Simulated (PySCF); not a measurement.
Gas-phase reaction: SnI₄ + SnF₃ → 2 SnI₂ + 3 F

Computed with PySCF and rigid-rotor harmonic-oscillator thermochemistry at 1 bar. † marks an energy on the PBE0/def2-TZVP geometry and frequencies. Open shells (unrestricted): SnF₃ (multiplicity 2), F (multiplicity 2); the rest are closed-shell singlets. Spin-orbit splitting is ignored; it lowers the true energy and changes the entropy of F. B3LYP is the form with VWN-RPA correlation. I, Sn: scalar-relativistic def2 core potential, no spin-orbit coupling. SnF₃: computed as isolated molecules; such fragments, hydroxides, amides, oligomers or adducts are transient or little studied in the gas.

ωB97M-V/def2-TZVP† gives ΔH°(298 K) = 1039 kJ.

### Question
What do PBE/def2-TZVP†, B3LYP/def2-TZVP†, PBE0/def2-SVP† give?

### Answer
PBE/def2-TZVP†: 1054 kJ; B3LYP/def2-TZVP†: 968 kJ; PBE0/def2-SVP†: 940 kJ. For scale, ΔH°(298 K) is 1039 kJ at this level, 1053 kJ at ωB97X-V/def2-TZVP†, and runs from 645 to 1268 kJ over the 16 levels computed.
